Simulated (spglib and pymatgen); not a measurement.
# Hf₆Ga₁₆Rh₇: one structure

```cif
data_Ga64Hf24Rh28
_chemical_formula_sum 'Hf24 Ga64 Rh28'
_space_group_name_H-M_alt 'Fm-3m'
_space_group_IT_number 225
_space_group_name_Hall '-F 4 2 3'
_cell_length_a 12.36456
_cell_length_b 12.36456
_cell_length_c 12.36456
_cell_angle_alpha 90.000
_cell_angle_beta 90.000
_cell_angle_gamma 90.000
loop_
_atom_site_label
_atom_site_type_symbol
_atom_site_symmetry_multiplicity
_atom_site_Wyckoff_symbol
_atom_site_fract_x
_atom_site_fract_y
_atom_site_fract_z
_atom_site_occupancy
Hf1 Hf 24 e 0.00000 0.00000 0.30918 1
Ga1 Ga 32 f 0.12179 0.12179 0.12179 1
Ga2 Ga 32 f 0.34362 0.34362 0.34362 1
Rh1 Rh 4 a 0.00000 0.00000 0.00000 1
Rh2 Rh 24 d 0.00000 0.25000 0.25000 1
```

Problem. Which lines does a powder of this crystal give with Cu Kα radiation (λ = 1.54184 Å)?

Solution. Simulated powder pattern, Cu Kα, λ = 1.54184 Å (kinematic, ideal powder, no thermal factors, no anomalous dispersion; the 30 strongest lines at most, above 1 %, up to 2θ = 90°):

| 2θ (°) | d (Å) | I/Imax (%) | hkl |
|---|---|---|---|
| 12.40 | 7.139 | 6.8 | (111) |
| 14.33 | 6.182 | 2.8 | (200) |
| 20.31 | 4.372 | 5.2 | (220) |
| 23.87 | 3.728 | 4.2 | (311) |
| 28.88 | 3.091 | 7.5 | (400) |
| 31.54 | 2.837 | 24 | (331) |
| 32.38 | 2.765 | 2.2 | (420) |
| 35.57 | 2.524 | 32 | (422) |
| 37.81 | 2.380 | 81 | (333)+(511) |
| 41.31 | 2.186 | 100 | (440) |
| 43.29 | 2.090 | 4.6 | (531) |
| 43.94 | 2.061 | 24 | (600)+(442) |
| 48.86 | 1.864 | 7.4 | (622) |
| 52.88 | 1.731 | 5.7 | (551)+(711) |
| 57.23 | 1.610 | 17 | (731)+(553) |
| 59.84 | 1.546 | 11 | (800) |
| 61.37 | 1.511 | 6.2 | (733) |
| 61.88 | 1.499 | 3.8 | (644)+(820) |
| 63.88 | 1.457 | 23 | (822)+(660) |
| 65.36 | 1.428 | 11 | (555)+(751) |
| 65.85 | 1.418 | 6.1 | (662) |
| 69.23 | 1.357 | 7.0 | (753)+(911) |
| 69.70 | 1.349 | 11 | (842) |
| 75.31 | 1.262 | 7.7 | (844) |
| 76.69 | 1.243 | 19 | (933)+(771) |
| 78.96 | 1.212 | 5.7 | (862)+(10 2 0) |
| 80.32 | 1.195 | 12 | (773)+(951) |
| 80.77 | 1.190 | 8.8 | (666)+(10 2 2) |
| 84.37 | 1.148 | 4.8 | (10 4 0)+(864) |
| 89.72 | 1.093 | 2.2 | (880) |

Structure: Materials Project mp-1193089, relaxed with DFT. By spglib and pymatgen, symprec 0.01 Å.
